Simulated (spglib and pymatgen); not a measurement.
Space group P6₃/mcm (No. 193); a = b = 9.586 Å, c = 6.655 Å, α = β = 90.00°, γ = 120.00°

| atom | site | symmetry | x | y | z |
|---|---|---|---|---|---|
| Pr | 4d | 3.2 | 0.3333 | 0.6667 | 0.0000 |
| Pr | 6g | m2m | 0.2497 | 0.2497 | 0.2500 |
| Bi | 6g | m2m | 0.6143 | 0.6143 | 0.2500 |

Question: Compute the powder pattern for Cu Kα radiation (λ = 1.54184 Å).

Answer: Simulated powder pattern, Cu Kα, λ = 1.54184 Å (kinematic, ideal powder, no thermal factors, no anomalous dispersion; the 30 strongest lines at most, above 1 %, up to 2θ = 90°):

```
2θ (°)  d (Å)  I/Imax (%)                    hkl
------  -----  ----------  ---------------------
10.66   8.302          12             (1 0 -1 0)
18.51   4.793         6.4             (1 1 -2 0)
22.87   3.889          15             (1 1 -2 1)
26.79   3.327          26                 (0002)
28.45   3.138          21             (2 1 -3 0)
28.91   3.089         7.2             (1 0 -1 2)
31.52   2.838         100             (2 1 -3 1)
32.35   2.767          62             (3 0 -3 0)
32.77   2.733          82             (1 1 -2 2)
34.55   2.596         9.9             (2 0 -2 2)
39.99   2.255          12             (2 2 -4 1)
41.50   2.176          23             (3 1 -4 1)
42.49   2.128         7.1             (3 0 -3 2)
46.71   1.945          20             (2 2 -4 2)
49.80   1.831          12             (3 2 -5 1)
50.38   1.811          27             (2 1 -3 3)
55.21   1.664          11                 (0004)
55.33   1.660         6.6             (5 0 -5 0)
55.60   1.653         8.3             (3 2 -5 2)
57.71   1.597         9.0             (3 1 -4 3)
57.97   1.591         6.2             (4 1 -5 2)
58.86   1.569         8.9             (4 2 -6 0)
60.64   1.527          12             (4 2 -6 1)
62.52   1.486          20             (5 0 -5 2)
63.99   1.455         8.7             (5 1 -6 1)
65.46   1.426          17             (3 0 -3 4)
74.01   1.281         6.8             (4 2 -6 3)
77.98   1.225         9.3  (2 1 -3 5)+(4 1 -5 4)
84.97   1.141         6.6             (4 2 -6 4)
87.28   1.117          14  (5 3 -8 2)+(7 0 -7 2)
```

Structure: Materials Project mp-1105548, relaxed with DFT. Analysis: spglib and pymatgen, 0.01 Å.
